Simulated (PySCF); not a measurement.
Gas-phase reaction: BH₂Cl ⇌ BCl + H₂

Computed with PySCF (xtb for GFN2) and rigid-rotor harmonic-oscillator thermochemistry at 1 bar. † marks an energy on the PBE0/def2-TZVP geometry and frequencies; other levels use their own. MP2 and CCSD(T) freeze the core. 6-31G* has spherical d functions here. All species are closed-shell singlets. B3LYP is the form with VWN-RPA correlation. BH₂Cl: computed as isolated molecules; such fragments, hydroxides, amides, oligomers or adducts are transient or little studied in the gas. MP2 isn't extrapolated to the basis-set limit; its ΔH°(298 K) is 283.1 kJ in def2-SVP and 277.0 kJ in def2-TZVPP. CCSD(T) isn't extrapolated to the basis-set limit; its ΔH°(298 K) is 258.0 kJ in def2-SVP and 254.3 kJ in def2-TZVPP. The harmonic model lacks anharmonicity and excited electronic states, which grow with temperature; levels with a mode under 35 cm⁻¹ are left out.

| level | ΔE electronic, kJ | ΔH°(298 K), kJ | ΔS°(298 K), J/K | ΔG°(800 K), kJ |
|---|---|---|---|---|
| B3LYP/6-31G* | 304 | 286 | 109 | 194 |
| CCSD(T)/def2-TZVPP† | 271 | 254 | 109 | 163 |
| GFN2-xTB | 369 | 352 | 108 | 261 |
| MP2/def2-SVP† | 300 | 283 | 109 | 192 |
| LDA/def2-TZVP† | 323 | 306 | 109 | 215 |
ΔH° is lowest at CCSD(T)/def2-TZVPP† and highest at GFN2-xTB. No reference value is set beside these.
